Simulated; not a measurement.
A set of related cells and their band gap.

Cell A: a slab of PbS (rock salt, Fm-3m) cut along (111), 44 atoms, hexagonal cell of 8.39 Å (61.0 Å²), symmetry P-3m1 within 0.02 Å, 17.9 Å thick under 16 Å of vacuum, in-plane vectors held at the crystal's; planes from bottom to top: I4 | Pb4 | S4 | Pb4 | S4 | Pb4 | S4 | Pb4 | S4 | Pb4 | I4; added, foreign or displaced atoms, above the top plane and below the bottom plane: eight times I bound to 3 Pb at 3.20 Å; spin state with PBE: run without spin, k-point mesh 3×3×1.
```
CELL_PARAMETERS angstrom
      8.39219     0.00000     0.00000
     -4.19610     7.26785     0.00000
      0.00000     0.00000    34.00307
ATOMIC_POSITIONS crystal
  I  0.16667 0.33333 0.23732
  I  0.16667 0.83333 0.23732
  I  0.66667 0.33333 0.23732
  I  0.66667 0.83333 0.23732
  Pb 0.00000 0.00000 0.29879
  Pb 0.00000 0.50000 0.29879
  Pb 0.50000 0.00000 0.29879
  Pb 0.50000 0.50000 0.29879
  S  0.33333 0.16667 0.34910
  S  0.33333 0.66667 0.34910
  S  0.83333 0.16667 0.34910
  S  0.83333 0.66667 0.34910
  Pb 0.16667 0.33333 0.39950
  Pb 0.16667 0.83333 0.39950
  Pb 0.66667 0.33333 0.39950
  Pb 0.66667 0.83333 0.39950
  S  0.00000 0.00000 0.44968
  S  0.00000 0.50000 0.44968
  S  0.50000 0.00000 0.44968
  S  0.50000 0.50000 0.44968
  Pb 0.33333 0.16667 0.50000
  Pb 0.33333 0.66667 0.50000
  Pb 0.83333 0.16667 0.50000
  Pb 0.83333 0.66667 0.50000
  S  0.16667 0.33333 0.55032
  S  0.16667 0.83333 0.55032
  S  0.66667 0.33333 0.55032
  S  0.66667 0.83333 0.55032
  Pb 0.00000 0.00000 0.60050
  Pb 0.00000 0.50000 0.60050
  Pb 0.50000 0.00000 0.60050
  Pb 0.50000 0.50000 0.60050
  S  0.33333 0.16667 0.65090
  S  0.33333 0.66667 0.65090
  S  0.83333 0.16667 0.65090
  S  0.83333 0.66667 0.65090
  Pb 0.16667 0.33333 0.70121
  Pb 0.16667 0.83333 0.70121
  Pb 0.66667 0.33333 0.70121
  Pb 0.66667 0.83333 0.70121
  I  0.00000 0.00000 0.76268
  I  0.00000 0.50000 0.76268
  I  0.50000 0.00000 0.76268
  I  0.50000 0.50000 0.76268
```

Cell B: a slab of PbS (rock salt, Fm-3m) cut along (111), 43 atoms, hexagonal cell of 8.39 Å (61.0 Å²), symmetry P3m1 within 0.02 Å, 17.9 Å thick under 16 Å of vacuum, in-plane vectors held at the crystal's; planes from bottom to top: I4 | Pb4 | S4 | Pb4 | S4 | Pb4 | S4 | Pb4 | S4 | Pb4 | I3; added, foreign or displaced atoms, above the top plane and below the bottom plane: four times I bound to 3 Pb at 3.20 Å; three times I bound to 3 Pb at 3.21–3.24 Å; spin state with PBE: no moments, k-point mesh 3×3×1.
```xyz
43
Lattice="8.3922 0.0000 0.0000 -4.1961 7.2679 0.0000 0.0000 0.0000 34.0031" Properties=species:S:1:pos:R:3 pbc="T T T"
I      0.0000     2.4264     8.0499
I     -2.0948     6.0546     8.0499
I      4.1961     2.4226     8.0502
I      2.0948     6.0546     8.0499
Pb     0.0000     0.0000    10.1383
Pb    -2.0988     3.6335    10.1373
Pb     4.1961     0.0008    10.1373
Pb     2.0988     3.6335    10.1373
S      2.0920     1.2078    11.8640
S      0.0000     4.8452    11.8637
S      6.3002     1.2078    11.8640
S      4.1961     4.8522    11.8640
Pb     0.0000     2.4268    13.5555
Pb    -2.0944     6.0544    13.5555
Pb     4.1961     2.4226    13.5613
Pb     2.0944     6.0544    13.5555
S      0.0000     0.0000    15.3009
S     -2.1096     3.6272    15.3057
S      4.1961     0.0134    15.3057
S      2.1096     3.6272    15.3057
Pb     2.0891     1.2062    16.9644
Pb     0.0000     4.8452    16.9812
Pb     6.3031     1.2062    16.9644
Pb     4.1961     4.8555    16.9644
S      0.0000     2.4410    18.7445
S     -2.0821     6.0473    18.7445
S      4.1961     2.4226    18.7792
S      2.0821     6.0473    18.7445
Pb     0.0000     0.0000    20.3817
Pb    -2.1125     3.6256    20.3831
Pb     4.1961     0.0167    20.3831
Pb     2.1125     3.6256    20.3831
S      2.0979     1.2112    22.1416
S      0.0000     4.8452    22.4059
S      6.2943     1.2112    22.1416
S      4.1961     4.8454    22.1416
Pb     0.0000     2.3891    23.8217
Pb    -2.1271     6.0733    23.8217
Pb     4.1961     2.4226    23.8387
Pb     2.1271     6.0733    23.8217
I     -2.1002     3.6327    25.9535
I      4.1961     0.0025    25.9535
I      2.1002     3.6327    25.9535
```

Cell C: a slab of PbS (rock salt, Fm-3m) cut along (111), 45 atoms, hexagonal cell of 8.39 Å (61.0 Å²), symmetry P3m1 within 0.02 Å, 17.9 Å thick under 16 Å of vacuum, in-plane vectors held at the crystal's; planes from bottom to top: I4 | Pb4 | S4 | Pb4 | S4 | Pb4 | S4 | Pb4 | S4 | Pb4 | O | HI3, its two faces unlike (dipole correction applied); added, foreign or displaced atoms, above the top plane and below the bottom plane: four times I bound to 3 Pb at 3.20 Å; three times I bound to 3 Pb at 3.22–3.25 Å; OH bound through O to 3 Pb at 2.51 Å; spin state with PBE: run without spin, k-point mesh 3×3×1.
```yaml
crystal:
  lattice:
    - [8.39219, 0.00000, 0.00000]
    - [-4.19610, 7.26785, 0.00000]
    - [0.00000, 0.00000, 34.22301]
  atoms:
    - { symbol: I, position: [0.16669, 0.33337, 0.23606] }
    - { symbol: I, position: [0.16669, 0.83331, 0.23606] }
    - { symbol: I, position: [0.66667, 0.33333, 0.23616] }
    - { symbol: I, position: [0.66663, 0.83331, 0.23606] }
    - { symbol: Pb, position: [0.00000, 0.00000, 0.29706] }
    - { symbol: Pb, position: [0.00031, 0.50015, 0.29720] }
    - { symbol: Pb, position: [0.49985, 0.99969, 0.29720] }
    - { symbol: Pb, position: [0.49985, 0.50015, 0.29720] }
    - { symbol: S, position: [0.33340, 0.16670, 0.34714] }
    - { symbol: S, position: [0.33333, 0.66667, 0.34717] }
    - { symbol: S, position: [0.83330, 0.16670, 0.34714] }
    - { symbol: S, position: [0.83330, 0.66660, 0.34714] }
    - { symbol: Pb, position: [0.16633, 0.33267, 0.39739] }
    - { symbol: Pb, position: [0.16633, 0.83367, 0.39739] }
    - { symbol: Pb, position: [0.66667, 0.33333, 0.39709] }
    - { symbol: Pb, position: [0.66733, 0.83367, 0.39739] }
    - { symbol: S, position: [0.00000, 0.00000, 0.44708] }
    - { symbol: S, position: [0.00015, 0.50007, 0.44712] }
    - { symbol: S, position: [0.49993, 0.99985, 0.44712] }
    - { symbol: S, position: [0.49993, 0.50007, 0.44712] }
    - { symbol: Pb, position: [0.33472, 0.16736, 0.49745] }
    - { symbol: Pb, position: [0.33333, 0.66667, 0.49682] }
    - { symbol: Pb, position: [0.83264, 0.16736, 0.49745] }
    - { symbol: Pb, position: [0.83264, 0.66528, 0.49745] }
    - { symbol: S, position: [0.16657, 0.33313, 0.54714] }
    - { symbol: S, position: [0.16657, 0.83343, 0.54714] }
    - { symbol: S, position: [0.66667, 0.33333, 0.54726] }
    - { symbol: S, position: [0.66687, 0.83343, 0.54714] }
    - { symbol: Pb, position: [0.00000, 0.00000, 0.59614] }
    - { symbol: Pb, position: [0.00303, 0.50152, 0.59774] }
    - { symbol: Pb, position: [0.49848, 0.99697, 0.59774] }
    - { symbol: Pb, position: [0.49848, 0.50152, 0.59774] }
    - { symbol: S, position: [0.33415, 0.16708, 0.64702] }
    - { symbol: S, position: [0.33333, 0.66667, 0.64759] }
    - { symbol: S, position: [0.83292, 0.16708, 0.64702] }
    - { symbol: S, position: [0.83292, 0.66585, 0.64702] }
    - { symbol: Pb, position: [0.16093, 0.32186, 0.69798] }
    - { symbol: Pb, position: [0.16093, 0.83907, 0.69798] }
    - { symbol: Pb, position: [0.66667, 0.33333, 0.69715] }
    - { symbol: Pb, position: [0.67814, 0.83907, 0.69798] }
    - { symbol: I, position: [0.99764, 0.49882, 0.75951] }
    - { symbol: I, position: [0.50118, 0.00236, 0.75951] }
    - { symbol: I, position: [0.50118, 0.49882, 0.75951] }
    - { symbol: O, position: [0.00000, 0.00000, 0.72485] }
    - { symbol: H, position: [0.00000, 0.00000, 0.75332] }
```

Computed with an electronic-structure code (plane waves, PAW), the program's default PAW set, cutoff 420 eV, 500 eV for r2SCAN. The structures are at rest with PBE+D3(BJ), within the held lattices; other levels are single points on them. Neutral cells; Fermi-Dirac smearing of at most 0.05 eV in the solids, energies taken to zero width. The lattices are those relaxed with PBE+D3(BJ), so at other levels the solids can be strained, which adds to the spread. Larger cells are relaxed from a start prepared with the learned potential CHGNet, on a coarser mesh till forces fall under 0.03 eV/Å, which some starts already meet. The structures are the rest points that the relaxations reached, not proven lowest. The runs are scalar-relativistic, without spin-orbit coupling. Values are for these cell sizes. A dispersion term ran beside these levels; it doesn't touch the electrons. Cell B has a net moment of 0.4 μB with r2SCAN and 0.0 μB with PBE. Gaps are highest filled to lowest empty Kohn-Sham level on the run's k-point mesh, states of defects and surfaces included; edges off the mesh make the true gap smaller, and under 0.08 eV counts as none; a gap is called direct where the least direct separation is within 0.02 eV of it.

Q: Predict the band gap (eV) of each cell with r2SCAN.

A: 
```tsv
system	r2SCAN
A	1.12
B	none
C	1.04
```

With r2SCAN the value is lowest for B and highest for A.

Q: Does the picture change with the functional?

A: 
```tsv
cell	PBE
A	0.88
B	none
C	0.81
```

With PBE the value is lowest for B and highest for A.

The program is a code for electronic structure.
